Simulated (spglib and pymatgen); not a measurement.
Simulated powder pattern, Cu Kα, λ = 1.54184 Å (kinematic, ideal powder, no thermal factors, no anomalous dispersion; the 14 strongest lines at most, above 1 %, up to 2θ = 90°):

```tsv
2θ (°)	I/Imax (%)
24.54	4.3
27.77	1.2
34.98	46
35.88	100
43.96	3.6
50.31	21
52.97	8.8
63.33	36
65.07	15
73.91	6.2
76.06	11
84.46	7.1
84.98	7.7
89.16	7.0
```

Q: To which candidate does the pattern belong?
A. YCoC, P4₂/mmc (No. 131), a = b = 3.6271 Å, c = 6.9147 Å, α = β = γ = 90.00°
B. Y(CoGe)2, I4/mmm (No. 139), a = b = 3.9308 Å, c = 10.0510 Å, α = β = γ = 90.00°
C. Y(CoB)2, I4/mmm (No. 139), a = b = 3.5344 Å, c = 9.4117 Å, α = β = γ = 90.00°
D. Y3GaC, Pm-3m (No. 221), a = b = c = 4.8543 Å, α = β = γ = 90.00°

A: A, YCoC, P4₂/mmc (No. 131), a = b = 3.6271 Å, c = 6.9147 Å, α = β = γ = 90.00°

Other candidates: Y(CoGe)2, DFT-relaxed, Materials Project mp-4908; Y(CoB)2, DFT-relaxed, Materials Project mp-3515; Y3GaC, DFT-relaxed, Materials Project mp-10601.

Coordinates from mp-21422 of the Materials Project (computed, not measured). By spglib and pymatgen, symprec 0.01 Å.
